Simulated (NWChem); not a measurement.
Species: C2H5ClSi2; SMILES C#C[SiH2][SiH2]Cl

```xyz
10

C      1.5131    -2.7091    -0.3533
C      0.5179    -2.0892    -0.0267
Si    -0.9588    -1.1073     0.4321
Si    -0.7740     1.0283    -0.5246
Cl     0.9119     1.9473     0.2694
H      2.3923    -3.2602    -0.6376
H     -2.1904    -1.7838    -0.0782
H     -1.0462    -0.9857     1.9173
H     -1.9646     1.8690    -0.2012
H     -0.6201     0.9505    -2.0061
```
Atoms are numbered in this order, from 1.

Results from NWChem. Pople sets run with spherical d functions. Structure relaxed at the PBE0/def2-SVP level.

Q: Taking TPSS/6-311G** as the yardstick, which of these has the fewest basis functions while keeping “dipole (D)” within 0.2 D of it: TPSS/6-31+G*; TPSS/3-21G; TPSS/6-31G*; TPSS/STO-3G?

A: TPSS/6-31G*.
```csv
level,basis functions,dipole (D),relative time (rough)
TPSS/STO-3G,42,2.67,1
TPSS/3-21G,67,2.15,1
TPSS/6-31G*,92,1.59,3
TPSS/6-31+G*,112,1.52,6
TPSS/6-311G**,144,1.66,5
```

The yardstick is one finite set, not the basis-set limit.
